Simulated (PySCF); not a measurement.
Gas-phase reaction: GeCl4 + GeH4 = 2 GeH2Cl2

Energies from PySCF (xtb for GFN2), thermal terms from the rigid-rotor harmonic-oscillator model, ideal gas at 1 bar. † marks an energy on the PBE0/def2-TZVP geometry and frequencies; other levels use their own. 6-31G* has spherical d functions here. All species are closed-shell singlets. B3LYP is the form with VWN-RPA correlation. Ge: all electrons, no relativistic terms. The harmonic model lacks anharmonicity and excited electronic states, which grow with temperature; levels with a mode under 35 cm⁻¹ are left out.

ΔH° and ΔS° at 298 K: B3LYP/6-31G* -15 kJ, 35 J/K; B3LYP/def2-TZVP† -14 kJ, 35 J/K; BLYP/def2-TZVP† -13 kJ, 35 J/K; GFN2-xTB -40 kJ, 28 J/K; PBE0/def2-SVP† -6 kJ, 35 J/K.

Problem. With the heat capacities included, give log10 K (1 bar) at 600, 800, 1200, 1400, 1800 K from B3LYP/6-31G*, B3LYP/def2-TZVP†, BLYP/def2-TZVP†, GFN2-xTB, PBE0/def2-SVP†.

Solution. 
| T (K) | B3LYP/6-31G* | B3LYP/def2-TZVP† | BLYP/def2-TZVP† | GFN2-xTB | PBE0/def2-SVP† |
|---|---|---|---|---|---|
| 600 | 3.1 | 3.0 | 2.9 | 5.0 | 2.4 |
| 800 | 2.8 | 2.7 | 2.6 | 4.1 | 2.2 |
| 1200 | 2.4 | 2.4 | 2.3 | 3.2 | 2.0 |
| 1400 | 2.3 | 2.3 | 2.2 | 3.0 | 2.0 |
| 1800 | 2.2 | 2.1 | 2.1 | 2.7 | 1.9 |
